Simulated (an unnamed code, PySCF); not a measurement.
System: C2H2ClF3, net charge 0, singlet state. 
Coordinates optimised at B3LYP-D3(BJ)/def2-TZVP (unnamed code):
```
C
F 1 1.3404
F 1 1.3404 2 107.98
F 1 1.3512 2 107.61 3 -115.90
C 1 1.5161 2 112.41 3 124.57
H 5 1.0865 1 108.64 2 59.01
H 5 1.0865 6 110.20 1 -118.91
Cl 5 1.7801 6 108.69 7 -119.02
```

Dipole moments at this geometry, in debye (magnitudes).

```json
[
 {"level": "HF/def2-TZVPD", "program": "PySCF", "dipole (D)": "2.14"},
 {"level": "BLYP/def2-TZVPD", "program": "unnamed code", "dipole (D)": "1.83"},
 {"level": "revPBE/def2-TZVPD", "program": "unnamed code", "dipole (D)": "1.79"},
 {"level": "B97M-V/def2-TZVPD", "program": "unnamed code", "dipole (D)": "1.86"},
 {"level": "B3LYP/def2-TZVPD", "program": "unnamed code", "dipole (D)": "1.92"},
 {"level": "PBE0/def2-TZVPD", "program": "unnamed code", "dipole (D)": "1.92"},
 {"level": "BHLYP/def2-TZVPD", "program": "unnamed code", "dipole (D)": "2.04"},
 {"level": "r2SCANh/def2-TZVPD", "program": "unnamed code", "dipole (D)": "1.91"},
 {"level": "M06-2X/def2-TZVPD", "program": "PySCF", "dipole (D)": "1.98"},
 {"level": "HSE06/def2-TZVPD", "program": "unnamed code", "dipole (D)": "1.92"},
 {"level": "LC-wPBE/def2-TZVPD", "program": "unnamed code", "dipole (D)": "1.96"},
 {"level": "wB97X-V/def2-TZVPD", "program": "unnamed code", "dipole (D)": "1.94"},
 {"level": "CCSD(T)/aug-cc-pV(D+d)Z", "program": "unnamed code", "dipole (D)": "[?]"}
]
```

Question: What belongs in the gaps?

Answer: 
- CCSD(T)/aug-cc-pV(D+d)Z, dipole (D): 1.90
